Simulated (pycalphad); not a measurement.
All values are pycalphad results on the COST 507 light-alloy database (1999) (1 atm), not direct measurements. The database dates from 1999; later assessments differ in places, in temperatures and in the compounds included. Diffusion is slow at the low end, where real alloys seldom reach equilibrium.

Question: How does the equilibrium phase assembly of Al-19.84Mg-9.73Cu (at.%) change on cooling from 827 °C to 87 °C?

Answer: 
```csv
T (°C),phases above,phases below
506.8,LIQUID,LIQUID + SPHASE
499.6,LIQUID + SPHASE,FCC_A1 + LIQUID + SPHASE
470 ± 1,FCC_A1 + LIQUID + SPHASE,FCC_A1 + SPHASE + TAU
```
Changes were sought between steps of 20 K, so a narrower field can be missed.

Database names, with the compositions (at.%) that they take in these runs: SPHASE: Al 50 Mg 25 Cu 25; TAU: Al 49-52 Mg 39 Cu 8-11. FCC_A1 is fcc.
